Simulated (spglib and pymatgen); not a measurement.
Space group Pnma (No. 62); a = 6.8920 Å, b = 3.9972 Å, c = 8.0653 Å, α = 90.00°, β = 90.00°, γ = 90.00°

```tsv
atom	site	symmetry	x	y	z
Dy	4c	.m.	0.0388	0.2500	0.3160
Zn	4c	.m.	0.1362	0.2500	0.9370
Rh	4c	.m.	0.2444	0.7500	0.1240
```

**Question.** List all atoms of the conventional cell.

**Answer.** 12 atoms, in fractional coordinates:

| atom | x | y | z |
|---|---|---|---|
| Dy | 0.0388 | 0.2500 | 0.3160 |
| Dy | 0.4612 | 0.7500 | 0.8160 |
| Dy | 0.5388 | 0.2500 | 0.1840 |
| Dy | 0.9612 | 0.7500 | 0.6840 |
| Zn | 0.1362 | 0.2500 | 0.9370 |
| Zn | 0.3638 | 0.7500 | 0.4370 |
| Zn | 0.6362 | 0.2500 | 0.5630 |
| Zn | 0.8638 | 0.7500 | 0.0630 |
| Rh | 0.2444 | 0.7500 | 0.1240 |
| Rh | 0.2556 | 0.2500 | 0.6240 |
| Rh | 0.7444 | 0.7500 | 0.3760 |
| Rh | 0.7556 | 0.2500 | 0.8760 |

Structure: Materials Project mp-13379, relaxed with DFT. Worked out with spglib and pymatgen to 0.01 Å.
